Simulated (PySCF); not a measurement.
H5Ge2, charge +1, singlet, geometry from GFN2-xTB (a state made from the parent by changing its charge), with bond 4-1 at 3.0 times its length; PBE0/STO-3G (PySCF).

Here is a job for PySCF.
```python
from pyscf import gto, scf, dft

mol = gto.Mole()
mol.atom = '''
    Ge    1.244633   -0.129807   -0.002017
    Ge   -1.234448    0.129426    0.001698
    H     2.342562    0.963591   -0.010808
    H     3.763956   -4.036693    0.019677
    H    -1.630317   -0.330293    1.376492
    H    -1.439876    1.596060   -0.257142
    H    -1.682693   -0.785066   -1.103559
'''
mol.basis = 'sto-3g'
mol.charge = 1
mol.spin = 0
mol.verbose = 5
mol.build()

mf = dft.RKS(mol)
mf.xc = 'pbe0'
mf.kernel()
mo_i, mo_e, stable_i, stable_e = mf.stability(internal=True, external=True, return_status=True, nroots=6, tol=1e-6)
print('internally stable:', stable_i, ' externally stable:', stable_e)
if not stable_e:
    umf = mf.to_uhf() if not hasattr(mf, 'xc') else mf.to_uks()
    umf.scf_summary = {}
    umf.kernel(umf.make_rdm1(mo_e, umf.mo_occ))
```

Task: What does PySCF print? Leave out banner, timings and long lists.

Result: 
```
PySCF version 2.14.0

[INPUT] verbose = 5
[INPUT] max_memory = 4000
[INPUT] num. atoms = 7
[INPUT] num. electrons = 68
[INPUT] charge = 1
[INPUT] spin (= nelec alpha-beta = 2S) = 0
[INPUT] symmetry False subgroup None
[INPUT] Mole.unit = angstrom
[INPUT] Symbol           X                Y                Z      unit          X                Y                Z       unit  Magmom
[...]
[INPUT] ---------------- BASIS SET ----------------
[INPUT] l, kappa, [nprim/nctr], expnt,             c_1 c_2 ...
[INPUT] H
[...]
                                0.62391373        0.53532814
                                0.1688554         0.44463454
[INPUT] Ge
[...]
                                400.0741292       0.5353281423
                                108.2756726       0.4446345422
[...]
                                41.91853304       0.3995128261
                                13.63320795       0.7001154689
[...]
                                4.33043264        0.2175436044
                                1.670815538       0.9166769611
[...]
                                0.363834215       0.0196064117
                                0.1606730254      1.131034442
[...]
                                41.91853304       0.6076837186
                                13.63320795       0.3919573931
[...]
                                4.33043264        0.5777664691
                                1.670815538       0.4846460366
[...]
                                0.363834215       0.5715227604
                                0.1606730254      0.5498949471
[...]
                                4.33043264        0.6555473627
                                1.670815538       0.286573259

nuclear repulsion = 290.200347995821
number of shells = 21
number of NR pGTOs = 123
number of NR cGTOs = 41
basis = sto-3g
ecp = {}

******** <class 'pyscf.dft.rks.RKS'> ********
method = RKS
initial guess = minao
damping factor = 0
level_shift factor = 0
DIIS = <class 'pyscf.scf.diis.CDIIS'>
diis_start_cycle = 1
diis_space = 8
diis_damp = 0
SCF conv_tol = 1e-09
SCF conv_tol_grad = None
SCF max_cycles = 50
direct_scf = True
direct_scf_tol = 1e-13
XC library pyscf.dft.libxc version 7.1.2
    S. Lehtola, C. Steigemann, M. J. T. Oliveira, and M. A. L. Marques,  SoftwareX 7, 1–5 (2018)
XC functionals = pbe0
    C. Adamo and V. Barone,  J. Chem. Phys. 110, 6158 (1999)
    M. Ernzerhof and G. E. Scuseria,  J. Chem. Phys. 110, 5029 (1999)
radial grids:
    Treutler-Ahlrichs [JCP 102, 346 (1995); DOI:10.1063/1.469408] (M4) radial grids

becke partition: Becke, JCP 88, 2547 (1988); DOI:10.1063/1.454033
pruning grids: <function nwchem_prune>
grids dens level: 3
symmetrized grids: False
atomic radii adjust function: <function treutler_atomic_radii_adjust>
small_rho_cutoff = 0
Set gradient conv threshold to 3.16228e-05
Initial guess from minao.
atom Ge rad-grids = 90, ang-grids = [ 50  50  50  50  50  50  50  50  50  50  50  50  50  50  50  50  50  50
  50  50  50  50  50  50  50  50  50  50  86  86  86  86  86  86  86  86
  86  86  86  86  86  86  86  86 350 350 350 350 350 350 350 350 350 350
 350 434 434 434 434 434 434 434 434 434 434 434 434 434 434 434 434 434
 434 434 434 434 350 350 350 350 350 350 350 350 350 350 350 350 350 350]
atom H rad-grids = 50, ang-grids = [ 50  50  50  50  50  50  50  50  50  50  50  50  50  50  50  86  86  86
  86 266 266 266 266 266 302 302 302 302 302 302 302 302 302 302 302 302
 302 266 266 266 266 266 266 266 266 266 266 266 266 266]
tot_boxes 4212, boxes in each direction [16 16 11]
Padding 0 grids
tot grids = 90320
nelec by numeric integration = 67.46487394335642
E1 = -6281.609715095593  E2 = 1887.9858448217215  Ecoul = 2046.6265689923819  Exc = -158.6407241706604
init E= -4103.42352227805
cond(S) = 6.722102040594599
  mo_energy =
[-3.95605418e+02 -3.95597071e+02 -4.91663478e+01 -4.91582646e+01
 -4.47723668e+01 -4.47722792e+01 -4.47722710e+01 -4.47651935e+01
 -4.47649597e+01 -4.47649110e+01 -6.40864279e+00 -6.40323383e+00
 -4.61113041e+00 -4.61097560e+00 -4.61095870e+00 -4.60926607e+00
 -4.60554275e+00 -4.60450524e+00 -1.05319812e+00 -1.05297780e+00
 -1.05133246e+00 -1.04831072e+00 -1.04533807e+00 -1.04180073e+00
 -1.04178151e+00 -1.03868910e+00 -1.03710346e+00 -1.03683351e+00
 -9.91896129e-01 -8.53900999e-01 -7.08347152e-01 -7.05463422e-01
 -6.70590731e-01 -5.26306225e-01 -4.73136349e-01 -3.09666501e-01
 -2.66788494e-01 -1.37903665e-01 -1.18213277e-01 -8.66631716e-02
 -4.94008660e-02]
nelec by numeric integration = 67.99999659861965
E1 = -6349.045272051097  E2 = 1950.989239488618  Ecoul = 2112.1083949118693  Exc = -161.1191554232512
cycle= 1 E= -4107.85568456666  delta_E= -4.43  |g|= 0.53  |ddm|= 2.97
  mo_energy =
[-3.94259409e+02 -3.94244748e+02 -4.79045161e+01 -4.78900728e+01
 -4.35016737e+01 -4.35012821e+01 -4.35011863e+01 -4.34899629e+01
 -4.34869147e+01 -4.34848492e+01 -5.44438045e+00 -5.44288005e+00
 -3.66632121e+00 -3.65818068e+00 -3.65777127e+00 -3.65750345e+00
 -3.65423639e+00 -3.64410899e+00 -5.57191544e-01 -5.09406652e-01
 -4.67975029e-01 -3.92351372e-01 -3.84028927e-01 -3.05593520e-01
 -1.48493599e-01 -9.25614609e-02 -9.18222061e-02 -8.69690713e-02
 -8.07991277e-02 -7.85462036e-02 -7.71111342e-02 -7.49596175e-02
 -7.46101890e-02 -6.52591809e-02 -6.36140459e-02 -3.00580534e-02
  1.46780613e-01  2.21417632e-01  2.87002152e-01  3.21312035e-01
  3.52855448e-01]
nelec by numeric integration = 67.9999853223282
E1 = -6232.431393198981  E2 = 1836.407983900613  Ecoul = 1993.434063507894  Exc = -157.02607960728096
cycle= 2 E= -4105.82306130255  delta_E= 2.03  |g|= 1.79  |ddm|= 3.55
  mo_energy =
[-3.94881025e+02 -3.94613019e+02 -4.85119087e+01 -4.82494113e+01
 -4.41183346e+01 -4.41136196e+01 -4.41046150e+01 -4.38494140e+01
 -4.38474331e+01 -4.38469413e+01 -5.89698391e+00 -5.70824345e+00
 -4.10640588e+00 -4.10632382e+00 -4.09878316e+00 -3.92111713e+00
 -3.91811273e+00 -3.91740635e+00 -6.61703402e-01 -6.08698866e-01
 -5.47993301e-01 -5.40484953e-01 -5.38314258e-01 -5.38147003e-01
[...]
SCF not converged.
<class 'pyscf.dft.rks.RKS'> wavefunction has an internal instability
<class 'pyscf.dft.rks.RKS'> wavefunction has an real -> complex instability
<class 'pyscf.dft.rks.RKS'> wavefunction has an RHF/RKS -> UHF/UKS instability
internally stable: False  externally stable: False
[...]
 -4.39959538e+01 -4.39948005e+01 -4.39940989e+01 -4.39818804e+01
 -4.39789278e+01 -4.39767088e+01 -5.86210384e+00 -5.84777459e+00
 -4.08053609e+00 -4.07115712e+00 -4.06485167e+00 -4.06070393e+00
 -4.05741379e+00 -4.05610724e+00 -7.48679503e-01 -6.70744345e-01
 -5.57757026e-01 -5.54828328e-01 -5.40226437e-01 -5.04784383e-01
 -5.04403745e-01 -5.01338937e-01 -4.93768794e-01 -4.91241417e-01
 -4.87457970e-01 -4.87064947e-01 -4.66863838e-01 -4.66042901e-01
 -4.57711566e-01 -3.60429632e-01 -2.70193369e-01 -2.61213671e-01
 -6.66054631e-02  7.09894208e-02  9.31024797e-02  1.42248207e-01
  1.70027546e-01]
multiplicity <S^2> = 1.0007396  2S+1 = 2.2367294
nelec by numeric integration = [33.99999821 33.99999185]
E1 = -6322.818790205538  E2 = 1924.357202071673  Ecoul = 2085.008819408024  Exc = -160.6516173363509
cycle= 47 E= -4108.26124013804  delta_E= -2.2e-06  |g|= 0.000236  |ddm|= 0.00491
  alpha mo_energy =
[-3.94766905e+02 -3.94752416e+02 -4.83962810e+01 -4.83820214e+01
 -4.39963632e+01 -4.39949758e+01 -4.39946387e+01 -4.39830770e+01
 -4.39807392e+01 -4.39798139e+01 -5.86736625e+00 -5.84856856e+00
 -4.08498605e+00 -4.07524483e+00 -4.07365412e+00 -4.06211214e+00
 -4.05767769e+00 -4.05713644e+00 -7.63492480e-01 -6.89760441e-01
 -5.59633115e-01 -5.57632899e-01 -5.49906561e-01 -5.11547822e-01
 -5.06826562e-01 -5.06110256e-01 -4.99241536e-01 -4.97498884e-01
 -4.89893514e-01 -4.87522647e-01 -4.76873903e-01 -4.65920419e-01
 -4.62426937e-01 -4.05436206e-01 -2.82683166e-01 -8.51111617e-02
  5.84086175e-02  8.21577165e-02  1.40572813e-01  1.62110384e-01
  1.17589057e+00]
  beta  mo_energy =
[-3.94766772e+02 -3.94751252e+02 -4.83960754e+01 -4.83803516e+01
 -4.39960927e+01 -4.39949372e+01 -4.39942441e+01 -4.39820833e+01
 -4.39791277e+01 -4.39769193e+01 -5.86239249e+00 -5.84794863e+00
 -4.08082273e+00 -4.07143501e+00 -4.06516033e+00 -4.06088046e+00
 -4.05758067e+00 -4.05628766e+00 -7.48933625e-01 -6.70998977e-01
 -5.57938293e-01 -5.55039049e-01 -5.40473440e-01 -5.05038876e-01
 -5.04698999e-01 -5.01631594e-01 -4.94014890e-01 -4.91558907e-01
 -4.87630969e-01 -4.87234775e-01 -4.67037643e-01 -4.66211569e-01
 -4.57938573e-01 -3.59384012e-01 -2.70559322e-01 -2.61539152e-01
 -6.68769986e-02  7.07881624e-02  9.28563920e-02  1.42045300e-01
  1.69803549e-01]
multiplicity <S^2> = 1.0006771  2S+1 = 2.2366735
nelec by numeric integration = [33.99999821 33.99999185]
E1 = -6322.823986171265  E2 = 1924.3623978089256  Ecoul = 2085.0141470832114  Exc = -160.65174927428575
cycle= 48 E= -4108.26124036652  delta_E= -2.28e-07  |g|= 5.35e-05  |ddm|= 0.00196
  alpha mo_energy =
[-3.94766986e+02 -3.94752397e+02 -4.83963593e+01 -4.83820012e+01
 -4.39964423e+01 -4.39950543e+01 -4.39947179e+01 -4.39830585e+01
 -4.39807170e+01 -4.39797936e+01 -5.86735015e+00 -5.84862649e+00
 -4.08497290e+00 -4.07522668e+00 -4.07363738e+00 -4.06216983e+00
 -4.05773429e+00 -4.05719386e+00 -7.63501269e-01 -6.89771579e-01
 -5.59646343e-01 -5.57664437e-01 -5.49920095e-01 -5.11534591e-01
 -5.06813432e-01 -5.06095021e-01 -4.99228259e-01 -4.97500498e-01
 -4.89950389e-01 -4.87581753e-01 -4.76912498e-01 -4.65968819e-01
 -4.62460344e-01 -4.05433089e-01 -2.82679426e-01 -8.51250758e-02
  5.83924048e-02  8.21513623e-02  1.40552123e-01  1.62097319e-01
  1.16365438e+00]
  beta  mo_energy =
[-3.94766853e+02 -3.94751234e+02 -4.83961526e+01 -4.83803335e+01
 -4.39961706e+01 -4.39950146e+01 -4.39943223e+01 -4.39820657e+01
 -4.39791090e+01 -4.39769002e+01 -5.86238243e+00 -5.84800342e+00
 -4.08081355e+00 -4.07142520e+00 -4.06515198e+00 -4.06093319e+00
 -4.05763369e+00 -4.05634210e+00 -7.48944320e-01 -6.71010593e-01
 -5.57964634e-01 -5.55054818e-01 -5.40489236e-01 -5.05027249e-01
 -5.04691725e-01 -5.01622167e-01 -4.94024349e-01 -4.91559338e-01
 -4.87687579e-01 -4.87289744e-01 -4.67074390e-01 -4.66251371e-01
 -4.57965963e-01 -3.59344142e-01 -2.70569078e-01 -2.61548538e-01
 -6.68877831e-02  7.07738958e-02  9.28533380e-02  1.42028717e-01
  1.69792769e-01]
multiplicity <S^2> = 1.0006677  2S+1 = 2.2366651
nelec by numeric integration = [33.99999821 33.99999185]
E1 = -6322.825465093587  E2 = 1924.3638767221898  Ecoul = 2085.0156963012546  Exc = -160.65181957906475
cycle= 49 E= -4108.26124037558  delta_E= -9.06e-09  |g|= 2.01e-05  |ddm|= 0.000333
  alpha mo_energy =
[-3.94766977e+02 -3.94752410e+02 -4.83963507e+01 -4.83820129e+01
 -4.39964335e+01 -4.39950457e+01 -4.39947092e+01 -4.39830715e+01
 -4.39807279e+01 -4.39798051e+01 -5.86736218e+00 -5.84862189e+00
 -4.08498681e+00 -4.07523733e+00 -4.07364842e+00 -4.06216549e+00
 -4.05772990e+00 -4.05718927e+00 -7.63508370e-01 -6.89781258e-01
 -5.59651426e-01 -5.57665374e-01 -5.49927091e-01 -5.11545385e-01
 -5.06826250e-01 -5.06107722e-01 -4.99236217e-01 -4.97507804e-01
 -4.89945861e-01 -4.87577312e-01 -4.76911824e-01 -4.65967296e-01
 -4.62461539e-01 -4.05438381e-01 -2.82689221e-01 -8.51329823e-02
  5.83826279e-02  8.21437523e-02  1.40549230e-01  1.62090507e-01
  1.15923181e+00]
  beta  mo_energy =
[-3.94766844e+02 -3.94751246e+02 -4.83961441e+01 -4.83803461e+01
 -4.39961620e+01 -4.39950060e+01 -4.39943137e+01 -4.39820790e+01
 -4.39791216e+01 -4.39769123e+01 -5.86239707e+00 -5.84799905e+00
 -4.08082871e+00 -4.07143978e+00 -4.06516615e+00 -4.06092952e+00
 -4.05762913e+00 -4.05633810e+00 -7.48950891e-01 -6.71021359e-01
 -5.57965414e-01 -5.55060403e-01 -5.40497374e-01 -5.05040928e-01
 -5.04705503e-01 -5.01637069e-01 -4.94032040e-01 -4.91576754e-01
 -4.87683129e-01 -4.87285121e-01 -4.67075167e-01 -4.66248896e-01
 -4.57970196e-01 -3.59301299e-01 -2.70582954e-01 -2.61560893e-01
 -6.68950541e-02  7.07674740e-02  9.28425883e-02  1.42025808e-01
  1.69785313e-01]
multiplicity <S^2> = 1.0006656  2S+1 = 2.2366632
nelec by numeric integration = [33.99999821 33.99999185]
E1 = -6322.825459750138  E2 = 1924.3638713771852  Ecoul = 2085.0156933998887  Exc = -160.65182202270356
cycle= 50 E= -4108.26124037713  delta_E= -1.56e-09  |g|= 7.15e-06  |ddm|= 0.000135
SCF not converged.
SCF energy = -4108.26124037713 after 50 cycles  <S^2> = 1.0006656  2S+1 = 2.2366632
```

Convergence was not reached.
